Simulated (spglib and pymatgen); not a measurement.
Space group Imma (No. 74); a = 4.7735 Å, b = 7.4448 Å, c = 8.2126 Å, α = 90.00°, β = 90.00°, γ = 90.00°

```tsv
atom	site	symmetry	x	y	z
Eu	4e	mm2	0.0000	0.2500	0.4555
Ag	8h	m..	0.0000	0.5525	0.1631
```

In the conventional cell, repeated periodically, the Eu atom at (0.0000, 0.2500, 0.4555) of the first cell is removed; no atom relaxes.

Give the symmetry of the changed crystal and its independent sites.

Orthorhombic, point group mm2 (order 4, from 8), Pearson symbol oP11. (No energy is implied.) Sites in one of the equivalent settings:

Space group Pmm2 (No. 25); a = 4.774 Å, b = 7.445 Å, c = 8.213 Å, α = 90.00°, β = 90.00°, γ = 90.00°

| atom | site | symmetry | x | y | z |
|---|---|---|---|---|---|
| Eu | 1b | mm2 | 0.0000 | 0.5000 | 0.5445 |
| Ag | 2g | m.. | 0.0000 | 0.3025 | 0.1631 |
| Ag | 2g | m.. | 0.0000 | 0.1975 | 0.8369 |
| Ag | 2h | m.. | 0.5000 | 0.1975 | 0.6631 |
| Ag | 2h | m.. | 0.5000 | 0.3025 | 0.3369 |
| Eu | 1c | mm2 | 0.5000 | 0.0000 | 0.0445 |
| Eu | 1d | mm2 | 0.5000 | 0.5000 | 0.9555 |

Coordinates from mp-1436 of the Materials Project (computed, not measured). (spglib and pymatgen; tolerance 0.01 Å.)
